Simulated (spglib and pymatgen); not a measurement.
**Yb3S4 in Pnma**

Space group Pnma (No. 62); a = 14.037 Å, b = 4.103 Å, c = 11.623 Å, α = 90.00°, β = 90.00°, γ = 90.00°

```csv
atom,site,symmetry,x,y,z
Yb,4c,.m.,0.0936,0.2500,0.1125
Yb,4c,.m.,0.1053,0.7500,0.4536
Yb,4c,.m.,0.3616,0.2500,0.2916
S,4c,.m.,0.2267,0.7500,0.2036
S,4c,.m.,0.2462,0.2500,0.5233
S,4c,.m.,0.0422,0.2500,0.8867
S,4c,.m.,0.0094,0.2500,0.3589
```

### Question
List all atoms of the conventional cell.

### Answer
28 atoms, in fractional coordinates:

```json
[
 {"atom": "Yb", "x": "0.0936", "y": "0.2500", "z": "0.1125"},
 {"atom": "Yb", "x": "0.4064", "y": "0.7500", "z": "0.6125"},
 {"atom": "Yb", "x": "0.5936", "y": "0.2500", "z": "0.3875"},
 {"atom": "Yb", "x": "0.9064", "y": "0.7500", "z": "0.8875"},
 {"atom": "Yb", "x": "0.1053", "y": "0.7500", "z": "0.4536"},
 {"atom": "Yb", "x": "0.3947", "y": "0.2500", "z": "0.9536"},
 {"atom": "Yb", "x": "0.6053", "y": "0.7500", "z": "0.0464"},
 {"atom": "Yb", "x": "0.8947", "y": "0.2500", "z": "0.5464"},
 {"atom": "Yb", "x": "0.1384", "y": "0.7500", "z": "0.7917"},
 {"atom": "Yb", "x": "0.3616", "y": "0.2500", "z": "0.2917"},
 {"atom": "Yb", "x": "0.6384", "y": "0.7500", "z": "0.7083"},
 {"atom": "Yb", "x": "0.8616", "y": "0.2500", "z": "0.2083"},
 {"atom": "S", "x": "0.2267", "y": "0.7500", "z": "0.2036"},
 {"atom": "S", "x": "0.2733", "y": "0.2500", "z": "0.7036"},
 {"atom": "S", "x": "0.7267", "y": "0.7500", "z": "0.2964"},
 {"atom": "S", "x": "0.7733", "y": "0.2500", "z": "0.7964"},
 {"atom": "S", "x": "0.2462", "y": "0.2500", "z": "0.5233"},
 {"atom": "S", "x": "0.2538", "y": "0.7500", "z": "0.0233"},
 {"atom": "S", "x": "0.7462", "y": "0.2500", "z": "0.9767"},
 {"atom": "S", "x": "0.7538", "y": "0.7500", "z": "0.4767"},
 {"atom": "S", "x": "0.0422", "y": "0.2500", "z": "0.8867"},
 {"atom": "S", "x": "0.4578", "y": "0.7500", "z": "0.3867"},
 {"atom": "S", "x": "0.5422", "y": "0.2500", "z": "0.6133"},
 {"atom": "S", "x": "0.9578", "y": "0.7500", "z": "0.1133"},
 {"atom": "S", "x": "0.0094", "y": "0.2500", "z": "0.3589"},
 {"atom": "S", "x": "0.4906", "y": "0.7500", "z": "0.8589"},
 {"atom": "S", "x": "0.5094", "y": "0.2500", "z": "0.1411"},
 {"atom": "S", "x": "0.9906", "y": "0.7500", "z": "0.6411"}
]
```

The structure is the DFT-relaxed one (GGA, GGA+U or r2SCAN) of Materials Project entry mp-540678. Worked out with spglib and pymatgen to 0.01 Å.
